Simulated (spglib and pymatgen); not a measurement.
Total pair distribution g(r) of the ideal crystal, all pairs weighted alike, broadened by a Gaussian of σ = 0.08 Å:

(r (Å), g(r)): (2.9, 0.00); (3.0, 0.01); (3.1, 0.33); (3.2, 2.36); (3.3, 5.23); (3.4, 4.28); (3.5, 1.64); (3.6, 0.46); (3.7, 0.89); (3.8, 1.94); (3.9, 1.83); (4.0, 1.31); (4.1, 1.38); (4.2, 0.74); (4.3, 0.44); (4.4, 1.12); (4.5, 1.41); (4.6, 1.12); (4.7, 0.35); (4.8, 0.03); (4.9, 0.00); (5.0, 0.06); (5.1, 0.44); (5.2, 0.80); (5.3, 0.83); (5.4, 1.45); (5.5, 1.37); (5.6, 0.84); (5.7, 0.78); (5.8, 0.57); (5.9, 0.18); (6.0, 0.37)

### Question
Pick the candidate that matches the pair distribution.
A) Ce3IrI3, I4₁32 (No. 214), a = b = c = 12.4802 Å, α = β = γ = 90.00°
B) CeSmI4, C2/c (No. 15), a = 10.1680 Å, b = 14.5475 Å, c = 7.5030 Å, α = γ = 90.00°, β = 126.26°
C) Ce3CI5, P-1 (No. 2), a = 7.9588 Å, b = 9.7474 Å, c = 9.7985 Å, α = 107.19°, β = 96.72°, γ = 104.80°
D) CeSI, Pbca (No. 61), a = 7.0993 Å, b = 14.5303 Å, c = 7.3613 Å, α = β = γ = 90.00°

### Answer
B, CeSmI4, C2/c (No. 15), a = 10.1680 Å, b = 14.5475 Å, c = 7.5030 Å, α = γ = 90.00°, β = 126.26°

Other candidates: Ce3CI5, DFT-relaxed, Materials Project mp-573743; Ce3IrI3, DFT-relaxed, Materials Project mp-1192762; CeSI, DFT-relaxed, Materials Project mp-680698.

The structure is the DFT-relaxed one (GGA, GGA+U or r2SCAN) of Materials Project entry mp-570470. Analysis: spglib and pymatgen, 0.01 Å.
